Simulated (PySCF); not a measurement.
Gas-phase reaction: TiCl4 + O ⇌ TiOCl2 + Cl2

Computed with PySCF and rigid-rotor harmonic-oscillator thermochemistry at 1 bar. The comparison is the NASA 1993 polynomial table, which mixes measured and estimated data. After a fit of one offset per element over all species, the range-separated, M06-2X, PBE0/def2-QZVP and CCSD(T)/def2-TZVPP enthalpies, where run, lie to one side of the table for TiOCl2 (-50 kJ/mol): a fault of the table's entry, another state or a shared error of the levels is possible; this was not checked at source. † marks an energy on the PBE0/def2-TZVP geometry and frequencies. Open shells (unrestricted): O (multiplicity 3); the rest are closed-shell singlets. Spin-orbit splitting is ignored; it lowers the true energy and changes the entropy of O. For this reaction the table lies outside the span of B3LYP, M06-2X, MP2, PBE0, r2SCAN, ωB97M-V, ωB97X-V in their largest bases here; which side is off was not settled. The table's entry may be an old estimate for TiOCl2 (not checked at source).

r2SCAN/def2-TZVP† gives ΔH°(298 K) = -50.0 kJ.

**Question.** What does ωB97M-V/def2-TZVP† give, and where does the table lie?

**Answer.** ωB97M-V/def2-TZVP†: -77.2 kJ. Table: -31.6 kJ.
